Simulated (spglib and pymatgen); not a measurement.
# DyCrO₃ in Pnma

```cif
data_Cr4Dy4O12
_chemical_formula_sum 'Dy4 Cr4 O12'
_space_group_name_H-M_alt 'Pnma'
_space_group_IT_number 62
_space_group_name_Hall '-P 2ac 2n'
_cell_length_a 5.53590
_cell_length_b 7.54140
_cell_length_c 5.23463
_cell_angle_alpha 90.000
_cell_angle_beta 90.000
_cell_angle_gamma 90.000
loop_
_atom_site_label
_atom_site_type_symbol
_atom_site_symmetry_multiplicity
_atom_site_Wyckoff_symbol
_atom_site_fract_x
_atom_site_fract_y
_atom_site_fract_z
_atom_site_occupancy
Dy1 Dy 4 c 0.06822 0.25000 0.98112 1
Cr1 Cr 4 b 0.00000 0.00000 0.50000 1
O1 O 8 d 0.19747 0.55570 0.19274 1
O2 O 4 c 0.46330 0.25000 0.10896 1
```

Q: How many optical modes are there at Γ, of which symmetry, and which show in IR and Raman spectra?

A: Point group mmm, 20 atoms in the primitive cell, 60 modes. Γ = 7Ag + 5B1g + 7B2g + 5B3g + 8Au + 10B1u + 8B2u + 10B3u. Acoustic: B1u + B2u + B3u. IR active: 9B1u + 7B2u + 9B3u. Raman active: 7Ag + 5B1g + 7B2g + 5B3g. Silent: 8Au. (Labels as in phonopy's character tables, standard setting.)

The structure is the DFT-relaxed one (GGA, GGA+U or r2SCAN) of Materials Project entry mp-19381. Analysis: spglib and pymatgen, 0.01 Å.
